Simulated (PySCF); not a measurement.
Gas-phase reaction: 2 Li₂O = 2 Li₂ + O₂

Computed with PySCF and rigid-rotor harmonic-oscillator thermochemistry at 1 bar. Table values come from the NASA 1993 polynomials. After a fit of one offset per element over all species, the range-separated, M06-2X, PBE0/def2-QZVP and CCSD(T)/def2-TZVPP enthalpies, where run, lie to one side of the table for Li₂ (-29 kJ/mol): a fault of the table's entry, another state or a shared error of the levels is possible; this was not checked at source. † marks an energy on the PBE0/def2-TZVP geometry and frequencies; other levels use their own. CCSD(T) freezes the core. 6-31G* has spherical d functions here. Open shells (unrestricted): O₂ (multiplicity 3); the rest are closed-shell singlets. For Li the outer core is correlated in a valence basis, which is rough. CCSD(T) isn't extrapolated to the basis-set limit; its ΔH°(298 K) is 637.0 kJ in def2-SVP and 675.8 kJ in def2-TZVPP. The harmonic model lacks anharmonicity and excited electronic states, which grow with temperature; levels with a mode under 35 cm⁻¹ are left out. The table's entry may be an old estimate for Li₂O, Li₂ (not checked at source). Warning, large T1 diagnostic: Li₂O (CCSD(T)/def2-SVP†).

```
level               ΔH°(298 K), kJ  minus table  ΔG°(1800 K), kJ
------------------  --------------  -----------  ---------------
table                        765.7            -            521.2
BLYP/def2-TZVP†              735.7        -30.0            491.6
CCSD(T)/def2-SVP†            637.0       -128.7            392.9
HF/6-31G*                    492.4       -273.3            249.2
PBE/def2-SVP                 692.5        -73.2            449.4
PBE0/def2-QZVP†              670.3        -95.4            426.2
PBE0/def2-SVP†               668.6        -97.1            424.5
LDA/def2-TZVP†               751.2        -14.5            507.1
ωB97M-V/def2-TZVP†           733.4        -32.3            489.3
```
